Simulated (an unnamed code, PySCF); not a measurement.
Reaction (SMILES): CO[Si](O)(O)O [trihydroxy(methoxy)silane] + 5 [H][H] (H2) → C (CH4) + 4 O (H2O) + [SiH4] (SiH4)
Each molecule is optimised on its own at B3LYP-D3(BJ)/def2-TZVP (unnamed code), one conformer each, not searched for the lowest. Frequencies are from the unnamed code or PySCF.

Wanted: energy of full hydrogenation (enthalpy at 298 K, with B3LYP-D3(BJ) rigid-rotor harmonic-oscillator terms), in kcal/mol. Cores are frozen in the correlated levels unless marked. No spin-orbit coupling. Non-relativistic unless marked X2C. CBS(X,Y): correlation extrapolated as X^-3; Hartree-Fock from the larger set. [CCSD(T)-MP2]/basis is that difference in the basis named.

| level | program | energy of full hydrogenation (kcal/mol) | minus last row |
|---|---|---|---|
| HF/cc-pV(D+d)Z | unnamed code | 48.9 | -22.7 |
| HF/aug-cc-pV(T+d)Z | unnamed code | 62.6 | -9.0 |
| B3LYP-D4/def2-TZVPD | unnamed code + dftd4 | 69.2 | -2.4 |
| PBE0/6-31G* | unnamed code | 74.2 | 2.6 |
| PBE0-D4/def2-TZVP | unnamed code + dftd4 | 68.8 | -2.8 |
| PBE0/def2-QZVPP | unnamed code | 58.9 | -12.7 |
| CAM-B3LYP-D4/def2-TZVPD | unnamed code + dftd4 | 70.0 | -1.6 |
| B2GP-PLYP-D3(BJ)/def2-TZVPD | unnamed code + dftd3 | 72.8 | 1.2 |
| MP2/cc-pV(T+d)Z | unnamed code | 77.4 | 5.8 |
| MP2/CBS(cc-pV(T+d)Z,cc-pV(Q+d)Z) | unnamed code | 74.7 | 3.1 |
| RI-MP2/aug-cc-pV(T+d)Z | unnamed code | 71.1 | -0.5 |
| SCS-MP2/6-31G | unnamed code | 56.2 | -15.4 |
| CCSD/6-31G | unnamed code | 55.5 | -16.1 |
| CCSD/aug-cc-pV(D+d)Z | unnamed code | 41.8 | -29.8 |
| CCSD/cc-pV(T+d)Z | unnamed code | 69.4 | -2.2 |
| CCSD(T)/cc-pV(D+d)Z | unnamed code | 57.1 | -14.5 |
| CCSD(T)/cc-pV(T+d)Z | unnamed code | 72.1 | 0.5 |
| X2C-CCSD(T)/cc-pVTZ-DK | unnamed code | 67.1 | -4.5 |
| RI-MP2/CBS(aug-cc-pV(T+d)Z,aug-cc-pV(Q+d)Z)+[CCSD(T)-MP2]/aug-cc-pV(D+d)Z | unnamed code | 69.0 | -2.6 |
| RI-MP2/CBS(cc-pV(T+d)Z,cc-pV(Q+d)Z)+[CCSD(T)-MP2]/cc-pV(Q+d)Z | unnamed code | 70.7 | -0.9 |
| CCSD(T)/CBS(cc-pV(T+d)Z,cc-pV(Q+d)Z) | unnamed code | 71.6 | 0.0 |
